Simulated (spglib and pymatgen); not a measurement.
A powder of Dy₃MnAlS₇ is hexagonal.

Simulated powder pattern, Cu Kα1, λ = 1.54056 Å (kinematic, ideal powder, no thermal factors, no anomalous dispersion; the 18 strongest lines at most, above 1 %, up to 2θ = 90°):

| 2θ (°) | I/Imax (%) |
|---|---|
| 18.01 | 46 |
| 23.61 | 21 |
| 25.98 | 100 |
| 28.53 | 31 |
| 29.14 | 17 |
| 34.78 | 15 |
| 35.69 | 33 |
| 36.49 | 34 |
| 37.65 | 32 |
| 39.25 | 12 |
| 41.24 | 35 |
| 42.03 | 28 |
| 46.31 | 12 |
| 48.30 | 12 |
| 49.78 | 26 |
| 50.31 | 15 |
| 52.84 | 22 |
| 77.16 | 12 |

Q: Assign Miller indices and find the cell.

A: Centring P, a = 9.5493 Å, b = 9.5493 Å, c = 6.1231 Å, α = 90.00°, β = 90.00°, γ = 120.00°. Lines: 18.01° (1 0 -1 1), 23.61° (1 1 -2 1), 25.98° (2 0 -2 1), 28.53° (1 2 -3 0)+(2 1 -3 0), 29.14° (0002), 34.78° (1 1 -2 2), 35.69° (3 0 -3 1), 36.49° (2 0 -2 2), 37.65° (2 2 -4 0), 39.25° (1 3 -4 0)+(3 1 -4 0), 41.24° (1 2 -3 2)+(2 1 -3 2), 42.03° (3 1 -4 1)+(1 3 -4 1), 46.31° (4 0 -4 1), 48.30° (2 2 -4 2), 49.78° (2 0 -2 3), 50.31° (3 2 -5 1)+(2 3 -5 1), 52.84° (1 4 -5 1)+(4 1 -5 1), 77.16° (1 6 -7 1)+(6 1 -7 1). The structure behind the pattern has space group P6₃ (No. 173); the lines alone need not fix it.

Structure: Materials Project mp-1191235, relaxed with DFT. Analysis: spglib and pymatgen, 0.01 Å.
